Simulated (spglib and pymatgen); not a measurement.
## NaSn$_{2}$Cl$_{5}$: one structure

```cif
data_Cl20Na4Sn8
_chemical_formula_sum 'Na4 Sn8 Cl20'
_space_group_name_H-M_alt 'Pnnm'
_space_group_IT_number 58
_space_group_name_Hall '-P 2 2n'
_cell_length_a 8.35463
_cell_length_b 11.96989
_cell_length_c 8.73592
_cell_angle_alpha 90.000
_cell_angle_beta 90.000
_cell_angle_gamma 90.000
loop_
_atom_site_label
_atom_site_type_symbol
_atom_site_symmetry_multiplicity
_atom_site_Wyckoff_symbol
_atom_site_fract_x
_atom_site_fract_y
_atom_site_fract_z
_atom_site_occupancy
Na1 Na 4 f 0.50000 0.00000 0.24763 1
Sn1 Sn 4 g 0.04743 0.16834 0.00000 1
Sn2 Sn 4 g 0.04805 0.17350 0.50000 1
Cl1 Cl 4 g 0.33673 0.09974 0.00000 1
Cl2 Cl 4 e 0.00000 0.00000 0.20217 1
Cl3 Cl 8 h 0.16986 0.29355 0.28268 1
Cl4 Cl 4 g 0.18564 0.56475 0.00000 1
```

Task: With the formal charges Na +1, Sn +2, Cl -1, give the electrostatic site potentials and the Ewald energy per formula unit.

Result: Ewald energy -56.60 eV per NaSn2Cl5 (-5461 kJ/mol). Potentials: Na (4f) -10.67 V, Sn (4g at 0.047, 0.168, 0.000) -14.99 V, Sn (4g at 0.048, 0.173, 0.500) -14.87 V, Cl (4g at 0.337, 0.100, 0.000) 8.00 V, Cl (4e) 9.27 V, Cl (8h) 8.68 V, Cl (4g at 0.186, 0.565, 0.000) 8.17 V (zero of potential: the cell average). This is the point-charge term alone, without repulsion, polarisation or covalency.

The structure is the DFT-relaxed one (GGA, GGA+U or r2SCAN) of Materials Project entry mp-28947. (spglib and pymatgen; tolerance 0.01 Å.)
